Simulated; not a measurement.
A run for the program: R-wB97M-V/def2-TZVPP on CH6O2Si (SMILES CO[SiH2]O).

Input for the program:
```yaml
crystal:
  periodic: [false, false, false]
  atoms:
    - {symbol: C, position_ang: [1.61704968, -0.05570410, -0.51916815]}
    - {symbol: O, position_ang: [0.27738624, 0.26892900, -0.85064180]}
    - {symbol: Si, position_ang: [-1.04709656, -0.25817519, -0.03700066]}
    - {symbol: O, position_ang: [-2.33978631, 0.64317994, -0.48675800]}
    - {symbol: H, position_ang: [2.27505384, 0.62622453, -1.05747081]}
    - {symbol: H, position_ang: [1.80330426, 0.05186186, 0.55446366]}
    - {symbol: H, position_ang: [1.85837002, -1.08042895, -0.81626455]}
    - {symbol: H, position_ang: [-1.40144321, -1.64806639, -0.38705930]}
    - {symbol: H, position_ang: [-0.75966940, -0.14564139, 1.41664028]}
    - {symbol: H, position_ang: [-2.28316856, 1.59782069, -0.39662021]}
basis:
  gaussian:
    orbitals: def2-TZVPP
hamiltonian:
  xc: {name: wB97M-V}
scf: {lower_state_search: off}
```

Output:

```
WARN dft: RAYON_NUM_THREADS=1 ignored (pool sized by the plan → 1); use --threads N
Functional definition: wB97M-V
these checks for a lower state are left out or cut short: stability, starts, cluster_reference, orbital_swaps, neighbouring_geometries, increment
integrals: 0.17 GiB planned
1127 factors; their error is unknown
integrals: 0.20 GiB planned
271 factors; integrals over basis functions are off by at most 1.1e-5 eV
mean field: 1.38 GiB planned
mean field evaluation 1: about -13102.6482 eV, gradient 6.0e1 eV
mean field evaluation 2: about -13101.7273 eV, gradient 6.7e1 eV
mean field evaluation 4: about -13108.6218 eV, gradient 1.8e0 eV
mean field evaluation 8: about -13108.6384 eV, gradient 3.5e-2 eV
mean field evaluation 16: about -13108.6381 eV, gradient 1.5e-5 eV
mean field -13108.63805187 eV, -481.7335630521 hartree, gradient 3.8e-6 eV, S^2 0.000000; 0 other end points of the search recorded, 0 dependent functions left out
reference -13108.63810077 eV, -481.7335648491 hartree; 21, 21 occupied and 198, 198 virtual orbitals, 1127 factors
Total energy: -13108.63810077 eV, -481.7335648491 hartree
Checks for a lower state left out: stability, starts, cluster_reference, orbital_swaps, neighbouring_geometries, increment
```

The run converged.

Cost: about 6 core-seconds (a rough figure).
